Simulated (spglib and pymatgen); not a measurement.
# Sm2SO2: one structure

A powder of Sm2SO2 is trigonal.

Simulated powder pattern, Cu Kα, λ = 1.54184 Å (kinematic, ideal powder, no thermal factors, no anomalous dispersion; the 18 strongest lines at most, above 1 %, up to 2θ = 90°):

| 2θ (°) | I/Imax (%) |
|---|---|
| 26.37 | 20 |
| 26.47 | 22 |
| 29.57 | 100 |
| 37.71 | 30 |
| 40.18 | 6.2 |
| 46.54 | 31 |
| 48.70 | 24 |
| 54.34 | 19 |
| 56.11 | 17 |
| 61.38 | 7.2 |
| 61.54 | 7.7 |
| 63.13 | 9.1 |
| 69.64 | 8.1 |
| 74.43 | 5.6 |
| 75.78 | 14 |
| 76.08 | 5.3 |
| 80.39 | 6.8 |
| 87.95 | 8.9 |

**Question.** Assign Miller indices and find the cell.

**Answer.** Centring P, a = b = 3.903 Å, c = 6.734 Å, α = β = 90.00°, γ = 120.00°. Lines: 26.37° (1 0 -1 0), 26.47° (0002), 29.57° (0 1 -1 1)+(1 0 -1 1), 37.71° (1 0 -1 2)+(0 1 -1 2), 40.18° (0003), 46.54° (1 1 -2 0), 48.70° (0 1 -1 3)+(1 0 -1 3), 54.34° (1 1 -2 2), 56.11° (2 0 -2 1)+(0 2 -2 1), 61.38° (0 2 -2 2)+(2 0 -2 2), 61.54° (1 0 -1 4)+(0 1 -1 4), 63.13° (1 1 -2 3), 69.64° (2 0 -2 3)+(0 2 -2 3), 74.43° (1 1 -2 4), 75.78° (1 2 -3 1)+(2 1 -3 1), 76.08° (0 1 -1 5)+(1 0 -1 5), 80.39° (2 1 -3 2)+(1 2 -3 2), 87.95° (1 2 -3 3)+(2 1 -3 3). The structure behind the pattern has space group P-3m1 (No. 164); the lines alone need not fix it.

The structure is the DFT-relaxed one (GGA, GGA+U or r2SCAN) of Materials Project entry mp-5598. Analysis: spglib and pymatgen, 0.01 Å.
